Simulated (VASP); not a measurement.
# TiPb with SCAN + D4: from relaxation to properties, part 3 of 3

What structure does TiPb take at this level, and what are its properties? The cell is invented: it takes the structure of COD entry 7221237, NiHg (space group 123 there), with all of its atoms replaced by other elements, volume scaled by an estimate. It may not be a known or stable phase. Left out of this account: 1 further run (phonons: its modes failed a check).

VASP 6.6.1; SCAN with D4; plane waves and PAW (Pb_d, Ti_sv); invented cell.

Still holding for the runs below: The k-mesh is coarse for a metal.

So far. Step 3 (Second relaxation): It ends with forces that vanish by symmetry and a pressure of 0.00 GPa. Step 4 (Density, ELF and potential (SCAN + D4)): In this run the pressure is 0.01 GPa, small enough to go on. The relaxed cell has a = 3.164, c = 4.087 Å (conventional setting).

## Step 5: Band structure (SCAN + D4)

The mesh alone shows little of the dispersion and can miss band extrema, so KPOINTS_OPT adds a path through the symmetry points after the self-consistent cycle.

Contents of INCAR:

```
SYSTEM = TiPb
PREC = Accurate
ENCUT = 400
EDIFF = 1E-06
NELM = 100
ISMEAR = 1
SIGMA = 0.2
LREAL = .FALSE.
ALGO = Normal
METAGGA = SCAN
IVDW = 13
LASPH = .TRUE.
LORBIT = 11
LWAVE = .FALSE.
LCHARG = .FALSE.
```

Contents of POSCAR:

```
TiPb
1.0
    3.1644026400      0.0000000000      0.0000000000
    0.0000000000      3.1644026400      0.0000000000
    0.0000000000      0.0000000000      4.0873357234
Pb Ti
1 1
Direct
    0.0000000000      0.0000000000      0.0000000000
    0.5000000000      0.5000000000      0.5000000000
```

Contents of KPOINTS:

```
Automatic mesh
0
Gamma
6 6 5
0 0 0
```

Contents of KPOINTS_OPT:

```
Line mode
16
Line-mode
Reciprocal
  0.00000000   0.00000000   0.00000000 GAMMA
  0.00000000   0.50000000   0.00000000 X

  0.00000000   0.50000000   0.00000000 X
  0.50000000   0.50000000   0.00000000 M

  0.50000000   0.50000000   0.00000000 M
  0.00000000   0.00000000   0.00000000 GAMMA

  0.00000000   0.00000000   0.00000000 GAMMA
  0.00000000   0.00000000   0.50000000 Z

  0.00000000   0.00000000   0.50000000 Z
  0.00000000   0.50000000   0.50000000 R

  0.00000000   0.50000000   0.50000000 R
  0.50000000   0.50000000   0.50000000 A

  0.50000000   0.50000000   0.50000000 A
  0.00000000   0.00000000   0.50000000 Z

  0.00000000   0.50000000   0.00000000 X
  0.00000000   0.50000000   0.50000000 R

  0.50000000   0.50000000   0.00000000 M
  0.50000000   0.50000000   0.50000000 A
```

Potentials, in the order of the species: Pb_d and Ti_sv (PBE family, release 64).

Run with:

```
$ mpirun -np 1 vasp_std
```

What it wrote:

```text
[... set-up lines as in an earlier step ...]
 entering main loop
       N       E                     dE             d eps       ncg     rms          rms(c)
[... 15 cycles as in an earlier step ...]
   1 F= -.92023286E+02 E0= -.92023529E+02  d E =0.729542E-03
 Start KPOINTS_OPT (optional k-point list driver)
k-point batch [1-30\144]
       N       E                     dE             ncg
DAV:   1    -0.395687602071E+03   -0.17862E+05     1020
DAV:   2    -0.792941454758E+04   -0.75337E+04     1026
DAV:   3    -0.856930920738E+04   -0.63989E+03     1843
DAV:   4    -0.861128804589E+04   -0.41979E+02     1290
DAV:   5    -0.861442892033E+04   -0.31409E+01     1584
DAV:   6    -0.861448612708E+04   -0.57207E-01     1306
DAV:   7    -0.861448818876E+04   -0.20617E-02     1549
DAV:   8    -0.861448821668E+04   -0.27920E-04     1322
DAV:   9    -0.861448821749E+04   -0.81004E-06      781
[...]
k-point batch [121-144\144]
       N       E                     dE             ncg
DAV:   1     0.385085144259E+04   -0.23966E+05      832
DAV:   2    -0.192751000024E+04   -0.57784E+04      823
DAV:   3    -0.239990342535E+04   -0.47239E+03     1451
DAV:   4    -0.243620131709E+04   -0.36298E+02     1119
DAV:   5    -0.243888270414E+04   -0.26814E+01     1179
DAV:   6    -0.243893158137E+04   -0.48877E-01     1153
DAV:   7    -0.243893364427E+04   -0.20629E-02     1140
DAV:   8    -0.243893371180E+04   -0.67528E-04     1155
DAV:   9    -0.243893371582E+04   -0.40198E-05      701
DAV:  10    -0.243893371638E+04   -0.55456E-06      587
```

Wall time 2.1 min (1 MPI rank of Intel Xeon Platinum 8375C at 2.90GHz (Ice Lake), shared host); peak memory 0.17 GiB.

Parts of OUTCAR (step 5):

```text
   NELECT =      26.0000    total number of electrons

 E-fermi :   9.7382

  DFT-D4 for vdW energy calculation

  Edisp (eV):   -0.19620

[... 20 parts as in an earlier step ...]

[... 2 further parts left out ...]
```

Spin-orbit coupling is off here; with elements this heavy it splits and shifts levels by tenths of an eV or more.

Electronic bands along the path, in eV, zero at the Fermi level; # counts the bands kept:

| point | #1 | #2 | #3 | #4 | #5 | #6 |
| --- | --- | --- | --- | --- | --- | --- |
| Γ | -12.96 | -1.60 | -1.54 | -1.21 | 1.33 | 1.33 |
| 0.47 of the way | -12.05 | -2.21 | -1.86 | -1.25 | 1.16 | 1.31 |
| X | -9.74 | -6.31 | -2.24 | -0.96 | 0.68 | 1.32 |
| 0.53 of the way | -8.83 | -5.01 | -1.16 | -0.81 | -0.09 | 0.57 |
| M | -7.34 | -3.29 | -3.29 | -0.36 | 0.10 | 0.10 |
| 0.53 of the way | -11.18 | -1.62 | -1.60 | -1.52 | 0.21 | 0.70 |
| Γ | -12.96 | -1.60 | -1.54 | -1.21 | 1.33 | 1.33 |
| 0.47 of the way | -12.56 | -4.56 | -1.24 | -0.08 | 0.76 | 0.76 |
| Z | -11.88 | -6.53 | -1.27 | 0.29 | 0.29 | 0.33 |
| 0.47 of the way | -11.16 | -5.49 | -1.43 | -0.96 | 0.65 | 0.73 |
| R | -9.43 | -4.89 | -3.33 | -1.45 | 1.10 | 1.19 |
| 0.47 of the way | -8.59 | -4.45 | -3.25 | -0.28 | 0.39 | 1.14 |
| A | -6.04 | -3.98 | -3.98 | -3.25 | 1.17 | 2.36 |
| 0.47 of the way | -9.95 | -4.22 | -2.09 | -0.06 | 0.30 | 0.83 |
| Z | -11.88 | -6.53 | -1.27 | 0.29 | 0.29 | 0.33 |
| jump to X | -9.74 | -6.31 | -2.24 | -0.96 | 0.68 | 1.32 |
| 0.47 of the way | -9.61 | -5.79 | -2.69 | -1.00 | 0.90 | 1.30 |
| R | -9.43 | -4.89 | -3.33 | -1.45 | 1.10 | 1.19 |
| jump to M | -7.34 | -3.29 | -3.29 | -0.36 | 0.10 | 0.10 |
| 0.47 of the way | -6.92 | -3.64 | -3.64 | -1.04 | 0.14 | 1.05 |
| A | -6.04 | -3.98 | -3.98 | -3.25 | 1.17 | 2.36 |

Of the projections kept (Pb, Ti), the largest for each band there; the rest of the weight can lie on other orbitals:

| point | #1 | #2 | #3 | #4 | #5 | #6 |
| --- | --- | --- | --- | --- | --- | --- |
| Γ | Pb 0.92 | Ti 0.90 | Pb 0.81 | Ti 0.98 | Ti 0.99 | Ti 0.99 |
| X | Pb 0.96 | Pb 0.69 | Ti 0.69 | Ti 0.99 | Ti 0.94 | Ti 1.00 |
| M | Pb 0.91 | Pb 0.86 | Pb 0.86 | Ti 0.89 | Ti 0.94 | Ti 0.94 |
| Γ | Pb 0.92 | Ti 0.90 | Pb 0.81 | Ti 0.98 | Ti 0.99 | Ti 0.99 |
| Z | Pb 0.96 | Pb 0.54 | Ti 1.00 | Ti 0.88 | Ti 0.88 | Ti 0.97 |
| R | Pb 0.93 | Pb 0.87 | Pb 0.71 | Ti 0.93 | Ti 0.98 | Ti 0.98 |

The electronic bands as a text plot (rows in eV, shown from -8.0 to 2.4 only):

```
    2.1 |                                     **                *
    1.7 | *                 *                *                 *
    1.3 |********          ****        **********       ****
    0.9 |   **** *        **   **    ***         ***    ***   * *
    0.4 |       * **   ****      ****      **    *******     * *
    0.0 |        ******         *  *              *   *     ***
   -0.4 |        * * *         *    *      *       * *      *
   -0.9 |    **** *    *      *     ***   * *    *  **  ***   *
   -1.3 |****     *     ************ * ***            **   *
   -1.7 |***     *       *****                     *
   -2.2 |   *****  *    **    *                 *       *      *
   -2.6 |              *              *      *    *      *
   -3.0 |           * **                   ***** *        *     *
   -3.5 |   *       **                  ***     **         ****
   -3.9 |          *           *       *     ***  *            **
   -4.3 |                              *   **
   -4.8 |    *                  *     * ***        *
   -5.2 |         *                                        *
   -5.6 |     *  *                   *              **    *
   -6.1 |       *                *  *         *         **      *
   -6.5 |      *                  **           *      **       *
   -6.9 |                                    *                *
   -7.4 |           **                          *           **
   -7.8 |             *
         Γ     X     M       Γ    Z     R     A       Z|X  R|M  A
```

There is no gap at this level.

## Step 6: Density of states (SCAN + D4)

A density of states needs more k-points than a total energy; ISMEAR = -5 takes tetrahedra, and LORBIT projects the states on the PAW spheres. The mesh is finer than in the run before.

Changes to INCAR since step 5:

```diff
@@ -5,3 +5,3 @@
 NELM = 100
-ISMEAR = 1
+ISMEAR = -5
 SIGMA = 0.2
@@ -15 +15,2 @@
 LCHARG = .FALSE.
+NEDOS = 2001
```

POSCAR is that of step 5.

Contents of KPOINTS:

```
Automatic mesh
0
Gamma
9 9 7
0 0 0
```

Run with:

```
$ mpirun -np 1 vasp_std
```

What it wrote:

```text
[... set-up lines as in an earlier step ...]
 entering main loop
       N       E                     dE             d eps       ncg     rms          rms(c)
DAV:   1     0.167956130069E+03    0.16796E+03   -0.12357E+04  2048   0.166E+03
DAV:   2    -0.772578263205E+02   -0.24521E+03   -0.24293E+03  2048   0.451E+02
DAV:   3    -0.980919615326E+02   -0.20834E+02   -0.20687E+02  3867   0.134E+02
DAV:   4    -0.993991865036E+02   -0.13072E+01   -0.13015E+01  2395   0.232E+01
DAV:   5    -0.995087133750E+02   -0.10953E+00   -0.10918E+00  3370   0.621E+00    0.980E+00
DAV:   6    -0.918089999768E+02    0.76997E+01   -0.19762E+01  2589   0.498E+01    0.288E+00
DAV:   7    -0.918100952683E+02   -0.10953E-02   -0.15861E+00  2553   0.103E+01    0.129E+00
DAV:   8    -0.918057033493E+02    0.43919E-02   -0.84435E-02  2328   0.273E+00    0.512E-01
DAV:   9    -0.918076658036E+02   -0.19625E-02   -0.36422E-02  2402   0.166E+00    0.184E-01
DAV:  10    -0.918078006612E+02   -0.13486E-03   -0.51307E-03  2525   0.633E-01    0.551E-02
DAV:  11    -0.918078675424E+02   -0.66881E-04   -0.64065E-04  2757   0.225E-01    0.203E-02
DAV:  12    -0.918079302620E+02   -0.62720E-04   -0.11361E-04  2638   0.821E-02    0.171E-02
DAV:  13    -0.918079316363E+02   -0.13743E-05   -0.19532E-05  2823   0.396E-02    0.626E-03
DAV:  14    -0.918079350296E+02   -0.33934E-05   -0.86338E-06  2193   0.215E-02    0.178E-03
DAV:  15    -0.918079342669E+02    0.76272E-06   -0.73071E-07  1144   0.112E-02
   1 F= -.92004139E+02 E0= -.92004139E+02  d E =0.000000E+00
 -----------------------------------------------------------------------------
|                                                                             |
|           W    W    AA    RRRRR   N    N  II  N    N   GGGG   !!!           |
|           W    W   A  A   R    R  NN   N  II  NN   N  G    G  !!!           |
|           W    W  A    A  R    R  N N  N  II  N N  N  G       !!!           |
|           W WW W  AAAAAA  RRRRR   N  N N  II  N  N N  G  GGG   !            |
|           WW  WW  A    A  R   R   N   NN  II  N   NN  G    G                |
|           W    W  A    A  R    R  N    N  II  N    N   GGGG   !!!           |
|                                                                             |
|     Tetrahedron method does not include variations of the Fermi             |
|     occupations, so forces and stress will be inaccurate. We suggest        |
|     using a different smearing scheme ISMEAR = 1 or 2 for metals in         |
|     relaxations.                                                            |
|                                                                             |
 -----------------------------------------------------------------------------
```

Run time: 74 s. Hardware: 1 MPI rank; peak memory 0.17 GiB.

OUTCAR, selected parts (step 6):

```text
   k-points           NKPTS =     60   k-points in BZ     NKDIM =     60   number of bands    NBANDS=     17

   NELECT =      26.0000    total number of electrons

 E-fermi :   9.7433

 k-point     1 :       0.0000    0.0000    0.0000
  band No.  band energies     occupation
    ...
      9      -7.5482      2.00000
     10      -3.2386      2.00000
     11       8.1477      2.00000
     12       8.1890      2.00000
     13       8.5537      2.00000
     14      11.0870      0.00000
     15      11.0874      0.00000
     16      11.8944      0.00000
     17      14.0104      0.00000

  DFT-D4 for vdW energy calculation

  Edisp (eV):   -0.19620

  Total      -0.02034    -0.02034    -0.16001     0.00000    -0.00000     0.00000
  in kB      -0.79633    -0.79633    -6.26364     0.00000    -0.00000     0.00000
  external pressure =       -2.62 kB  Pullay stress =        0.00 kB

  FREE ENERGIE OF THE ION-ELECTRON SYSTEM (eV)
  ---------------------------------------------------
  free  energy   TOTEN  =       -92.0041385087 eV

  energy  without entropy=      -92.0041385087  energy(sigma->0) =      -92.00413851

[... 7 parts as in an earlier step ...]

[... 10 further parts left out ...]
```

With tetrahedra the forces and stress of a metal are not exact derivatives of the energy.

This step gave:

```yaml
irreducible_k_points: 60
free_energy_toten: -92.0041 eV
fermi_energy: 9.743 eV
pressure: -0.2619 GPa
dos_at_the_fermi_level: 0.4253 states/eV/cell
```

The density of states has structure finer than the step of the table below, so its rows give means over 0.5 eV, whole bins alone (the curve runs from -12.0 to 1.51 eV). Peaks (eV: height): total -1.22: 2.09, -0.77: 3.05, 1.00: 5.23, 1.40: 3.66; Ti d -1.22: 1.21, -0.77: 1.77, 1.00: 3.90, 1.40: 2.63; Pb p -3.91: 0.332, -3.21: 0.403, -0.66: 0.161, 0.74: 0.153; Pb s -9.85: 0.455, 1.40: 0.120.

States under -12.0 eV and over 1.5 eV are left out. Table of density of states by energy, zero at the Fermi level; means over each step; values in states/eV/cell:

| energy (eV) | total | Ti d | Pb p | Pb s |
| --- | --- | --- | --- | --- |
| -11.5 | 0.419 | 0.00222 | 0.00777 | 0.235 |
| -11.0 | 0.435 | 0.00392 | 0.0107 | 0.246 |
| -10.5 | 0.473 | 0.00625 | 0.0127 | 0.273 |
| -10.0 | 0.602 | 0.0101 | 0.0149 | 0.357 |
| -9.5 | 0.587 | 0.0143 | 0.0153 | 0.356 |
| -9.0 | 0.342 | 0.00973 | 0.0120 | 0.208 |
| -8.5 | 0.246 | 0.00805 | 0.00952 | 0.151 |
| -8.0 | 0.178 | 0.00683 | 0.00680 | 0.112 |
| -7.5 | 0.121 | 0.00512 | 0.00433 | 0.0783 |
| -7.0 | 0.0532 | 0.00205 | 0.00222 | 0.0358 |
| -6.5 | 0.00773 | 2.0e-4 | 9.7e-4 | 0.00258 |
| -6.0 | 0.110 | 0.00362 | 0.0248 | 0.00173 |
| -5.5 | 0.297 | 0.0131 | 0.0738 | 0.00643 |
| -5.0 | 0.488 | 0.0253 | 0.126 | 0.0109 |
| -4.5 | 0.813 | 0.0521 | 0.216 | 0.0171 |
| -4.0 | 0.984 | 0.108 | 0.262 | 0.0215 |
| -3.5 | 0.954 | 0.124 | 0.243 | 0.0205 |
| -3.0 | 1.37 | 0.249 | 0.337 | 0.0237 |
| -2.5 | 1.00 | 0.247 | 0.233 | 0.0149 |
| -2.0 | 1.05 | 0.317 | 0.225 | 0.0153 |
| -1.5 | 0.832 | 0.336 | 0.123 | 0.0205 |
| -1.0 | 2.06 | 1.14 | 0.116 | 0.0409 |
| -0.5 | 1.84 | 1.01 | 0.122 | 0.0378 |
| 0.0 | 0.791 | 0.489 | 0.0457 | 0.00832 |
| 0.5 | 3.14 | 2.12 | 0.143 | 0.0371 |
| 1.0 | 4.06 | 3.02 | 0.122 | 0.0421 |

The finer mesh and the other smearing move the Fermi level by +0.01 eV from the 6×6×5 run, a small shift, which tests the Fermi level alone. Of the states within 0.3 eV of the Fermi level, the largest shares in the PAW spheres are Ti d 62 % and Pb p 6 %. The rest lies in smaller channels or between the spheres.

## Step 7: Elastic tensor by finite strains (SCAN + D4)

IBRION = 6 with ISIF = 3 strains the cell both ways at fixed fractional positions, and adds the ions' share afterwards from the force constants. Stress converges slowly with the basis, so the cutoff is raised.

Contents of INCAR:

```
SYSTEM = TiPb
PREC = Accurate
ENCUT = 500
EDIFF = 1E-07
NELM = 100
ISMEAR = 1
SIGMA = 0.2
LREAL = .FALSE.
ALGO = Normal
METAGGA = SCAN
IVDW = 13
LASPH = .TRUE.
LORBIT = 11
LWAVE = .FALSE.
LCHARG = .FALSE.
IBRION = 6
NFREE = 2
POTIM = 0.015
ISIF = 3
NSW = 1
```

POSCAR is that of step 6.

Contents of KPOINTS:

```
Automatic mesh
0
Gamma
6 6 5
0 0 0
```

Run with:

```
$ mpirun -np 1 vasp_std
```

What it wrote:

```text
[... set-up lines as in an earlier step ...]
 entering main loop
       N       E                     dE             d eps       ncg     rms          rms(c)
DAV:   1     0.183898025364E+03    0.18390E+03   -0.14073E+04  1020   0.194E+03
DAV:   2    -0.760901648281E+02   -0.25999E+03   -0.25750E+03  1025   0.486E+02
DAV:   3    -0.978260722177E+02   -0.21736E+02   -0.21565E+02  1910   0.143E+02
DAV:   4    -0.993470127706E+02   -0.15209E+01   -0.15040E+01  1266   0.256E+01
[...]
DAV:  18    -0.918280700238E+02   -0.45862E-06   -0.21971E-08   530   0.190E-03    0.820E-05
DAV:  19    -0.918280698963E+02    0.12749E-06   -0.48463E-09   546   0.101E-03    0.794E-05
DAV:  20    -0.918280699883E+02   -0.92050E-07   -0.18959E-09   546   0.560E-04
   1 F= -.92024274E+02 E0= -.92024524E+02  d E =0.749586E-03
[... from here on, the cycles between the ionic steps are left out ...]
   2 F= -.92019047E+02 E0= -.92019624E+02  d E =0.172917E-02
   3 F= -.92018592E+02 E0= -.92018578E+02  d E =-.411897E-04
   4 F= -.92019033E+02 E0= -.92019609E+02  d E =0.172714E-02
   5 F= -.92018611E+02 E0= -.92018598E+02  d E =-.400976E-04
   6 F= -.92019741E+02 E0= -.92020191E+02  d E =0.135054E-02
   7 F= -.92020187E+02 E0= -.92020046E+02  d E =-.421298E-03
   8 F= -.92026373E+02 E0= -.92026974E+02  d E =0.180262E-02
   9 F= -.92026373E+02 E0= -.92026975E+02  d E =0.180322E-02
  10 F= -.92023434E+02 E0= -.92023749E+02  d E =0.943768E-03
  11 F= -.92023434E+02 E0= -.92023748E+02  d E =0.943345E-03
  12 F= -.92023432E+02 E0= -.92023747E+02  d E =0.945084E-03
  13 F= -.92023432E+02 E0= -.92023747E+02  d E =0.945051E-03
  14 F= -.92023560E+02 E0= -.92023835E+02  d E =0.825658E-03
  15 F= -.92023531E+02 E0= -.92023807E+02  d E =0.828194E-03
[...]
hard stop encountered!  aborting job ...
[...]
|     The electronic self-consistency was not achieved in the given           |
[...]
soft stop encountered!  aborting job ...
  16 F= -.92023489E+02 E0= -.92023742E+02  d E =0.758883E-03
 deleting file STOPCAR
```

Run time: 20 min. Hardware: 1 MPI rank; peak memory 0.24 GiB.

The run was stopped at its time limit, by a STOPCAR file.

More ranks or a longer limit would be the way on.

## Step 8: Outcome

```
relaxed volume                            : 20.46 Å³/atom
relaxed conventional cell a, b, c         : 3.164, 3.164, 4.087 Å
space group after relaxing, within 0.02 Å : P4/mmm (No. 123)
band gap                                  : none, a metal
DOS at the Fermi level                    : 0.425 states/eV/cell
```

With SCAN + D4, TiPb relaxes to 20.46 Å³/atom in space group P4/mmm (held by the symmetry of the run) and comes out as a metal. Not obtained: elastic tensor by finite strains (SCAN + D4), because the run hit its time limit. Band structure (SCAN + D4): Of the bands kept, 2 cross the Fermi level on this path. Spin-orbit coupling is left out, and with elements this heavy it would split and shift bands near the Fermi level. The k-sampling is coarse for a metal, so the Fermi level, pressures and the shape of the cell carry errors. No search among competing phases was made. All values are for a static lattice at zero temperature.

[Lines on the potential files, build, host, timing and source positions are cut from VASP's logs without a mark.]

[Logs are printed without paths, hosts, clocks, repeated set-up lines and the standing remarks that a program may print on its own settings, such as how far it seeks lower states.]

[Hosts, paths, dates, database ids (printed as entryN), source tags and the programs' standing remarks are cut or masked in the printed files.]

[A measured line is paired with the nearest computed mode of its activity, which favours agreement.]

[In band tables of VASP the shares of atoms and orbitals are scaled to a sum of 1 inside the atoms' spheres.]
